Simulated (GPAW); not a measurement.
## S/Ag(110): simulated STM images

Wanted: filled- and empty-state images of S/Ag(110), with its work function.

Method: GPAW, PAW setups; slab in vacuum, relaxation, in the first sound run; inputs show where later runs differ, in GPAW 26.7.0.

### Step 1. The starting structure

The cell holds 6 atoms: 5 Ag and 1 S. Cell: a = 4.090 Å, b = 2.892 Å, c = 21.430 Å, α = 90.0°, β = 90.0°, γ = 90.0°. Vacuum lies along c.

Structure file:

```cif
data_structure
_symmetry_space_group_name_H-M 'P 1'
_symmetry_Int_Tables_number 1
_cell_length_a 4.0900
_cell_length_b 2.8921
_cell_length_c 21.4299
_cell_angle_alpha 90.000
_cell_angle_beta 90.000
_cell_angle_gamma 90.000
_cell_volume 253.48
loop_
_atom_site_label
_atom_site_type_symbol
_atom_site_fract_x
_atom_site_fract_y
_atom_site_fract_z
_atom_site_occupancy
Ag1 Ag 0.00000 0.00000 0.32665 1
Ag2 Ag 0.50000 0.50000 0.39412 1
Ag3 Ag 0.00000 0.00000 0.46160 1
Ag4 Ag 0.50000 0.50000 0.52908 1
Ag5 Ag 0.00000 0.00000 0.59656 1
S6 S 0.50000 0.00000 0.67335 1
```

### Step 2. Relaxing the atoms

The atoms are relaxed first, since the surface dipole, and with it the work function, follows the positions of the outer layers. The lowest 3 atoms are held at bulk positions and keep their forces.

run.py

```python
import json
import numpy as np
from ase import Atoms
from ase.constraints import FixAtoms
from ase.optimize import BFGS
from gpaw import GPAW, PW

slab = Atoms(
    ['Ag', 'Ag', 'Ag', 'Ag', 'Ag', 'S'],
    positions=[
        [0.00000, 0.00000, 7.00000],
        [2.04500, 1.44603, 8.44603],
        [0.00000, 0.00000, 9.89207],
        [2.04500, 1.44603, 11.33810],
        [0.00000, 0.00000, 12.78413],
        [2.04500, 0.00000, 14.42992]],
    cell=[[4.09, 0.0, 0.0], [0.0, 2.89207, 0.0], [0.0, 0.0, 21.42992]],
    pbc=[True, True, False])

slab.calc = GPAW(mode=PW(400), xc='PBE', kpts={'size': (8, 11, 1), 'gamma': True},
                 occupations={'name': 'fermi-dirac', 'width': 0.1}, nbands='160%',
                 convergence={'density': 1e-05}, maxiter=200,
                 poissonsolver={'dipolelayer': 'xy'},
                 symmetry={'tolerance': 1e-3, 'extra_ids': [1, 1, 1, 0, 0, 0]}, txt='slab.txt')
result = {}
slab.set_constraint(FixAtoms([0, 1, 2]))
path = []
opt = BFGS(slab, maxstep=0.2)
opt.attach(lambda: path.append((slab.get_potential_energy(), slab.positions.tolist(), slab.get_forces().tolist())))
result['relaxed'] = bool(opt.run(fmax=0.03, steps=40))
result['path'] = path
energy = slab.get_potential_energy()
fermi = slab.calc.get_fermi_level()
v = slab.calc.get_electrostatic_potential().mean((0, 1)) - fermi
n = slab.calc.get_pseudo_density().mean((0, 1))
L = slab.cell[2, 2]
z = np.arange(len(v)) * L / len(v)
low, high = slab.positions[:, 2].min(), slab.positions[:, 2].max()
below, above = np.interp([low - 4.8, high + 4.8], z, v)
slopes = [np.interp(x, z, np.gradient(v, z)) for x in (low - 4.8, high + 4.8)]
eps = np.array([[slab.calc.get_eigenvalues(k, s) for k in range(len(slab.calc.get_ibz_k_points()))]
                for s in range(slab.calc.get_number_of_spins())]) - fermi
top, bottom = eps[eps < 0].max(), eps[eps > 0].min()
dipole = slab.get_dipole_moment()[2]
print(f'energy {energy:.4f} eV, Fermi level {fermi:.4f} eV, dipole {dipole:.5f} e A')
print(f'potential 4.8 A off the faces, from the Fermi level: lower {below:.4f} eV, upper {above:.4f} eV')
print(f'slope of the potential there: lower {slopes[0]:.5f}, upper {slopes[1]:.5f} eV/A')
print(f'nearest levels on the mesh: {top:.4f} and {bottom:.4f} eV')
print('magnetic moment', round(slab.get_magnetic_moment(), 3))
result.update(energy=energy, fermi=fermi, dipole=dipole, below=below, above=above, slopes=slopes, edges=[top, bottom],
              z=z.tolist(), v=v.tolist(), n=n.tolist(), positions=slab.positions.tolist(),
              forces=slab.get_forces(apply_constraint=False).tolist(), moments=slab.get_magnetic_moments().tolist())
json.dump(result, open('result.json', 'w'))
```

On the command line:

```sh
$ OMP_NUM_THREADS=1 OPENBLAS_NUM_THREADS=1 python run.py
```

What it wrote:

```text
Step          Energy          fmax
BFGS:    0      -16.784989        0.886509
BFGS:    1      -16.807409        0.843139
BFGS:    2      -16.951288        0.301983
BFGS:    3      -16.955405        0.152366
BFGS:    4      -16.956295        0.141278
BFGS:    5      -16.964073        0.138281
BFGS:    6      -16.964800        0.081480
BFGS:    7      -16.964996        0.072471
BFGS:    8      -16.967159        0.082024
BFGS:    9      -16.968891        0.073275
BFGS:   10      -16.969664        0.040357
BFGS:   11      -16.969968        0.006717
energy -16.9319 eV, Fermi level 0.3314 eV, dipole -0.11564 e A
potential 4.8 A off the faces, from the Fermi level: lower 3.9812 eV, upper 5.7504 eV
slope of the potential there: lower -0.00045, upper 0.00014 eV/A
nearest levels on the mesh: -0.0588 and 0.0078 eV
magnetic moment 0.0
```

It took 44 min on 1 thread of Arm Neoverse V1, shared host; peak memory 0.38 GiB.

Step by step:

```tsv
step	energy less that of the first step (eV)	largest force (eV/Å)
1	0.0000	0.8865
2	-0.0225	0.8431
3	-0.1736	0.3020
4	-0.1760	0.1524
5	-0.1769	0.1413
6	-0.1866	0.1383
7	-0.1868	0.0815
8	-0.1869	0.0725
9	-0.1890	0.0820
10	-0.1910	0.0733
11	-0.1923	0.0404
12	-0.1931	0.0067
```

The atoms that moved most (Å):

```tsv
atom	dx	dy	dz	length
S6	0.000	0.000	-0.294	0.294
Ag5	0.000	0.000	0.070	0.070
Ag4	0.000	0.000	0.054	0.054
```

The relaxed structure:

```
Ag S
1.0
     4.09000    0.00000    0.00000
     0.00000    2.89207    0.00000
     0.00000    0.00000   21.42992
Ag S
5 1
Direct
  0.00000 0.00000 0.32665
  0.50000 0.50000 0.39412
  0.00000 0.00000 0.46160
  0.50000 0.50000 0.53158
  0.00000 0.00000 0.59982
  0.50000 0.00000 0.65962
```

This step gave:

```yaml
dipole_along_the_normal: -0.1156 e·Å
levels_nearest_the_fermi_level_on_the_mesh: -0.05878, 0.007781 eV from the Fermi level
upper_work_function: 5.750 eV
lower_work_function: 3.981 eV
```

The electrostatic potential energy of an electron (without an applied field's), less the Fermi level, planar mean oscillates, so the rows of the table below give means over windows of 1.5 Å about each position, cut where the curve ends. Its maxima inside the range that stand out by 2 % of the span (Å: eV): 7.7: -4.57, 9.2: -4.85, 10.6: -4.02, 12.1: -4.57, 13.5: -5.34, 20.9: 5.75. Its minima: 7.0: -11.4, 8.5: -12.0, 9.9: -11.8, 11.4: -11.8, 12.9: -11.8, 14.1: -12.9.

Table of electrostatic potential energy of an electron (without an applied field's), less the Fermi level, planar mean by z; means over each step:

```tsv
z (Å)	electrostatic potential energy of an electron (without an applied field's), less the Fermi level, planar mean (eV)
0.75	4.09
2.25	3.98
3.75	3.97
5.25	3.47
6.75	-6.07
8.25	-8.13
9.75	-8.05
11.25	-7.87
12.75	-8.05
14.25	-6.08
15.75	5.22
17.25	5.75
18.75	5.75
20.25	5.75
```

Table of pseudo valence density, planar mean by z:

```tsv
z (Å)	pseudo valence density, planar mean (e/Å³)
0.00	0
0.64	0
1.07	0
1.71	1.9e-6
2.36	7.9e-6
2.79	2.2e-5
3.43	1.1e-4
4.07	5.2e-4
4.50	0.00151
5.14	0.00788
5.79	0.0478
6.21	0.198
6.86	1.44
7.50	0.646
7.93	0.625
8.57	1.51
9.21	0.494
9.64	1.22
10.29	0.837
10.93	0.695
11.57	1.39
12.00	0.518
12.64	1.32
13.29	0.803
13.72	0.441
14.36	0.320
15.00	0.128
15.43	0.0361
16.07	0.00460
16.72	6.0e-4
17.14	1.6e-4
17.79	2.2e-5
18.43	3.3e-6
18.86	0
19.50	0
20.14	0
20.57	0
21.22	0
```

The relaxation lowered the energy of the cell by 0.193 eV (energies extrapolated to zero smearing; the optimiser's log prints free energies). The largest force left on a free atom is 0.0067 eV/Å.

### Step 3. The slab's potential

The work function is the vacuum plateau of the electrostatic potential less the Fermi level; a dipole layer lets the two faces have plateaus of their own.

This step: GPAW, PAW setups; slab in vacuum (GPAW 26.7.0).

Edit run.py of step 2 so:

```diff
@@ -3,4 +3,3 @@
 from ase import Atoms
-from ase.constraints import FixAtoms
-from ase.optimize import BFGS
+from ase.dft.stm import STM
 from gpaw import GPAW, PW
@@ -13,5 +12,5 @@
         [0.00000, 0.00000, 9.89207],
-        [2.04500, 1.44603, 11.33810],
-        [0.00000, 0.00000, 12.78413],
-        [2.04500, 0.00000, 14.42992]],
+        [2.04500, 1.44603, 11.39170],
+        [-0.00000, -0.00000, 12.85403],
+        [2.04500, 0.00000, 14.13563]],
     cell=[[4.09, 0.0, 0.0], [0.0, 2.89207, 0.0], [0.0, 0.0, 21.42992]],
@@ -23,10 +22,4 @@
                  poissonsolver={'dipolelayer': 'xy'},
-                 symmetry={'tolerance': 1e-3, 'extra_ids': [1, 1, 1, 0, 0, 0]}, txt='slab.txt')
+                 symmetry={'tolerance': 1e-3}, txt='slab.txt')
 result = {}
-slab.set_constraint(FixAtoms([0, 1, 2]))
-path = []
-opt = BFGS(slab, maxstep=0.2)
-opt.attach(lambda: path.append((slab.get_potential_energy(), slab.positions.tolist(), slab.get_forces().tolist())))
-result['relaxed'] = bool(opt.run(fmax=0.03, steps=40))
-result['path'] = path
 energy = slab.get_potential_energy()
@@ -52,2 +45,16 @@
               forces=slab.get_forces(apply_constraint=False).tolist(), moments=slab.get_magnetic_moments().tolist())
+
+# Images need the states of the whole zone, up to time reversal
+slab.calc = slab.calc.fixed_density(symmetry={'point_group': False}, txt='states.txt', nbands='250%',
+                                    convergence={'bands': 'CBM+1.3'})
+stm = STM(slab)
+result['stm'] = []
+for bias in [-1.0, 1.0]:
+    height = high + 3.5
+    current = stm.get_averaged_current(bias, height)
+    x, y, h = stm.scan(bias, current)
+    i, f = divmod(height / L * stm.ldos.shape[2], 1)
+    I = abs((1 - f) * stm.ldos[:, :, int(i)] + f * stm.ldos[:, :, int(i) + 1])
+    print(f'bias {bias} V: mean current at 3.5 A {current:.4e}, corrugation {np.ptp(h):.4f} A')
+    result['stm'].append(dict(bias=bias, current=current, h=(h - high).tolist(), I=I.tolist()))
 json.dump(result, open('result.json', 'w'))
```

What it wrote:

```text
energy -16.9319 eV, Fermi level 0.3314 eV, dipole -0.11560 e A
potential 4.8 A off the faces, from the Fermi level: lower 3.9811 eV, upper 5.7506 eV
slope of the potential there: lower -0.00052, upper 0.00018 eV/A
nearest levels on the mesh: -0.0588 and 0.0078 eV
magnetic moment 0.0
bias -1.0 V: mean current at 3.5 A 5.3439e-06, corrugation 0.5347 A
bias 1.0 V: mean current at 3.5 A 1.0681e-05, corrugation 0.4615 A
```

Run time: 12 min. Hardware: 1 thread; peak memory 0.86 GiB.

This step gave:

* levels nearest the Fermi level on the mesh: -0.05882, 0.007753 eV from the Fermi level
* upper work function: 5.751 eV
* corrugation -1: 0.5347 Å
* corrugation 1: 0.4615 Å

The electrostatic potential energy of an electron (without an applied field's), less the Fermi level, planar mean oscillates, so the rows of the table below give means over windows of 1.5 Å about each position, cut where the curve ends. Its maxima inside the range that stand out by 2 % of the span (Å: eV): 7.7: -4.57, 9.2: -4.85, 10.6: -4.02, 12.1: -4.57, 13.5: -5.34, 20.9: 5.75. Its minima: 7.0: -11.4, 8.5: -12.0, 9.9: -11.8, 11.4: -11.8, 12.9: -11.8, 14.1: -12.9.

Electrostatic potential energy of an electron (without an applied field's), less the Fermi level, planar mean against z; means over each step:

z (Å), electrostatic potential energy of an electron (without an applied field's), less the Fermi level, planar mean (eV) and a bar from the least value:
```
     0.75        4.1 ##########################
     2.25        4.0 ##########################
     3.75        4.0 ##########################
     5.25        3.5 #########################
     6.75       -6.1 ####
     8.25       -8.1 
     9.75       -8.1 
    11.25       -7.9 #
    12.75       -8.0 
    14.25       -6.1 ####
    15.75        5.2 #############################
    17.25        5.7 ##############################
    18.75        5.8 ##############################
    20.25        5.8 ##############################
```

The pseudo valence density, planar mean by z:

```tsv
z (Å)	pseudo valence density, planar mean (e/Å³)
0.00	0
0.64	0
1.07	0
1.71	2.0e-6
2.36	8.1e-6
2.79	2.2e-5
3.43	1.1e-4
4.07	5.2e-4
4.50	0.00151
5.14	0.00788
5.79	0.0478
6.21	0.198
6.86	1.44
7.50	0.646
7.93	0.625
8.57	1.51
9.21	0.494
9.64	1.22
10.29	0.837
10.93	0.695
11.57	1.39
12.00	0.518
12.64	1.32
13.29	0.803
13.72	0.441
14.36	0.320
15.00	0.128
15.43	0.0361
16.07	0.00460
16.72	6.0e-4
17.14	1.6e-4
17.79	2.2e-5
18.43	3.3e-6
18.86	0
19.50	0
20.14	0
20.57	0
21.22	0
```

Tip height over the top atom over a1 and a2. Sample bias -1 V, constant current at the mean current 3.5 Å over the top atom.

Values in Å, 14 rows by 16 columns, each cell a mean:
```
3.33 3.36 3.42 3.50 3.57 3.62 3.65 3.67 3.69 3.67 3.65 3.61 3.55 3.48 3.41 3.35
3.31 3.34 3.40 3.48 3.55 3.60 3.63 3.65 3.66 3.65 3.63 3.60 3.53 3.46 3.39 3.33
3.28 3.31 3.38 3.44 3.52 3.58 3.61 3.63 3.64 3.63 3.61 3.57 3.50 3.43 3.37 3.30
3.24 3.27 3.34 3.41 3.48 3.54 3.58 3.60 3.61 3.60 3.58 3.53 3.46 3.40 3.33 3.26
3.20 3.23 3.30 3.38 3.45 3.50 3.54 3.57 3.58 3.56 3.54 3.50 3.43 3.37 3.29 3.22
3.17 3.20 3.27 3.35 3.42 3.47 3.51 3.54 3.55 3.54 3.51 3.46 3.40 3.34 3.26 3.19
3.16 3.19 3.26 3.34 3.41 3.46 3.50 3.53 3.54 3.53 3.50 3.45 3.40 3.33 3.25 3.19
3.17 3.20 3.27 3.35 3.42 3.47 3.51 3.54 3.55 3.54 3.51 3.46 3.40 3.34 3.26 3.19
3.20 3.23 3.30 3.38 3.45 3.50 3.54 3.57 3.58 3.56 3.54 3.50 3.43 3.37 3.29 3.22
3.24 3.27 3.34 3.41 3.48 3.54 3.58 3.60 3.61 3.60 3.58 3.53 3.46 3.40 3.33 3.26
3.28 3.31 3.38 3.44 3.52 3.58 3.61 3.63 3.64 3.63 3.61 3.57 3.50 3.43 3.37 3.30
3.31 3.34 3.40 3.48 3.55 3.60 3.63 3.65 3.66 3.65 3.63 3.60 3.53 3.46 3.39 3.33
3.33 3.36 3.42 3.50 3.57 3.62 3.65 3.67 3.69 3.67 3.65 3.61 3.55 3.48 3.41 3.35
3.34 3.37 3.42 3.50 3.58 3.63 3.66 3.68 3.69 3.68 3.65 3.62 3.56 3.49 3.41 3.36
```
Columns: a1 from 0 to 0.95; rows upwards: a2 from 0 to 0.929.

Local density of states summed over the bias window over a1 and a2. Sample bias -1 V, constant height 3.5 Å over the top atom.

Values in units of 1e-6 arbitrary, 14 rows by 16 columns, each cell a mean:
```
3.4 3.7 4.4 5.3 6.6 7.7 8.7 9.4 9.7 9.3 8.6 7.5 6.2 5.1 4.2 3.6
3.2 3.5 4.2 5.1 6.2 7.3 8.3 8.9 9.1 8.8 8.1 7.1 5.9 4.9 4.0 3.4
3.0 3.3 3.9 4.7 5.7 6.7 7.5 8.0 8.2 8.0 7.4 6.5 5.4 4.5 3.8 3.2
2.8 3.0 3.5 4.2 5.2 6.0 6.7 7.1 7.3 7.1 6.6 5.9 4.9 4.1 3.4 3.0
2.6 2.8 3.2 3.8 4.7 5.4 6.0 6.4 6.5 6.3 5.9 5.3 4.5 3.7 3.1 2.7
2.5 2.6 3.0 3.6 4.4 5.0 5.5 5.9 6.0 5.9 5.5 4.9 4.2 3.5 2.9 2.6
2.4 2.6 2.9 3.5 4.3 4.9 5.4 5.8 5.9 5.7 5.3 4.8 4.1 3.4 2.8 2.5
2.5 2.6 3.0 3.6 4.4 5.0 5.5 5.9 6.0 5.9 5.5 4.9 4.2 3.5 2.9 2.6
2.6 2.8 3.2 3.8 4.7 5.4 6.0 6.4 6.5 6.3 5.9 5.3 4.5 3.7 3.1 2.7
2.8 3.0 3.5 4.2 5.2 6.0 6.7 7.1 7.3 7.1 6.6 5.9 4.9 4.1 3.4 3.0
3.0 3.3 3.9 4.7 5.7 6.7 7.5 8.0 8.2 8.0 7.4 6.5 5.4 4.5 3.8 3.2
3.2 3.5 4.2 5.1 6.2 7.3 8.3 8.9 9.1 8.8 8.1 7.1 5.9 4.9 4.0 3.4
3.4 3.7 4.4 5.3 6.6 7.7 8.7 9.4 9.7 9.3 8.6 7.5 6.2 5.1 4.2 3.6
3.5 3.7 4.4 5.4 6.7 7.9 8.9 9.6 9.9 9.5 8.7 7.7 6.3 5.2 4.3 3.7
```
Columns: a1 from 0 to 0.95; rows upwards: a2 from 0 to 0.929.

Tip height over the top atom over a1 and a2. Sample bias 1 V, constant current at the mean current 3.5 Å over the top atom.

Values in Å, 14 rows by 16 columns, each cell a mean:
```
3.32 3.34 3.40 3.47 3.55 3.60 3.63 3.65 3.66 3.65 3.63 3.59 3.53 3.45 3.39 3.34
3.30 3.33 3.39 3.45 3.54 3.59 3.62 3.64 3.65 3.64 3.62 3.58 3.51 3.44 3.38 3.32
3.29 3.31 3.37 3.44 3.52 3.57 3.61 3.63 3.63 3.63 3.60 3.56 3.49 3.42 3.36 3.31
3.26 3.29 3.35 3.41 3.49 3.55 3.59 3.61 3.62 3.61 3.58 3.54 3.47 3.40 3.34 3.28
3.23 3.27 3.33 3.40 3.47 3.53 3.57 3.59 3.60 3.59 3.56 3.52 3.45 3.38 3.32 3.26
3.22 3.25 3.32 3.38 3.45 3.51 3.55 3.58 3.59 3.58 3.55 3.51 3.43 3.37 3.30 3.24
3.21 3.25 3.31 3.38 3.45 3.51 3.55 3.58 3.58 3.57 3.54 3.50 3.43 3.37 3.30 3.23
3.22 3.25 3.32 3.38 3.45 3.51 3.55 3.58 3.59 3.58 3.55 3.51 3.43 3.37 3.30 3.24
3.23 3.27 3.33 3.40 3.47 3.53 3.57 3.59 3.60 3.59 3.56 3.52 3.45 3.38 3.32 3.26
3.26 3.29 3.35 3.41 3.49 3.55 3.59 3.61 3.62 3.61 3.58 3.54 3.47 3.40 3.34 3.28
3.29 3.31 3.37 3.44 3.52 3.57 3.61 3.63 3.63 3.63 3.60 3.56 3.49 3.42 3.36 3.31
3.30 3.33 3.39 3.45 3.54 3.59 3.62 3.64 3.65 3.64 3.62 3.58 3.51 3.44 3.38 3.32
3.32 3.34 3.40 3.47 3.55 3.60 3.63 3.65 3.66 3.65 3.63 3.59 3.53 3.45 3.39 3.34
3.32 3.35 3.40 3.47 3.55 3.60 3.63 3.66 3.67 3.65 3.63 3.59 3.53 3.46 3.39 3.34
```
Columns: a1 from 0 to 0.95; rows upwards: a2 from 0 to 0.929.

Local density of states summed over the bias window over a1 and a2. Sample bias 1 V, constant height 3.5 Å over the top atom.

Ten even steps from '0' (0.62 × 1e-5 arbitrary) to '9' (1.71 × 1e-5 arbitrary):
```
00123567899987653210
00123467889887643210
00123456788876543210
00012345677765432100
00012345666665432100
00012344566654432100
00011234566654321100
00012344566654432100
00012345666665432100
00012345677765432100
00123456788876543210
00123467889887643210
00123567899987653210
01123567999997653211
```
Columns: a1 from 0 to 0.95; rows upwards: a2 from 0 to 0.929.

Force by atom:

```tsv
atom	x (eV/Å)	y (eV/Å)	z (eV/Å)	size
Ag1	0.000	0.000	0.098	0.098
Ag2	0.000	0.000	-0.238	0.238
Ag3	0.000	0.000	0.131	0.131
Ag4	0.000	0.000	0.006	0.006
Ag5	0.000	0.000	0.004	0.004
S6	0.000	0.000	-0.002	0.002
```

The potential is flat to 5.2e-4 eV/Å where it is read, so the vacuum is wide enough.

### Step 4. Outcome

```json
{"work function, upper and lower face": "5.751 and 3.981 eV", "dipole along the normal": "-0.116 e Å", "corrugation at -1 V": "0.535 Å", "corrugation at 1 V": "0.461 Å"}
```

What this shows: The corrugation at constant current is largest at -1 V, where the tip height varies by 0.53 Å over the cell. Negative sample bias images filled states, positive bias empty ones. The two faces differ by 1.8 eV, the step that the slab's dipole makes (e p/(ε0 A) gives 1.8 eV), so the dipole layer is needed. The images are of Tersoff-Hamann type: an s-wave tip, no tip-sample forces, heights closer than in a microscope. The cell of 11.8 Å² holds one S, started on one chosen site; other sites and coverages weren't tried. The in-plane lattice was kept as typed, which isn't the functional's own and leaves some strain; spin-orbit coupling and temperature are left out.

[Logs are printed without paths, hosts, clocks, repeated set-up lines and the standing remarks that a program may print on its own settings, such as how far it seeks lower states.]

[Hosts, paths, dates, database ids (printed as entryN), source tags and the programs' standing remarks are cut or masked in the printed files.]
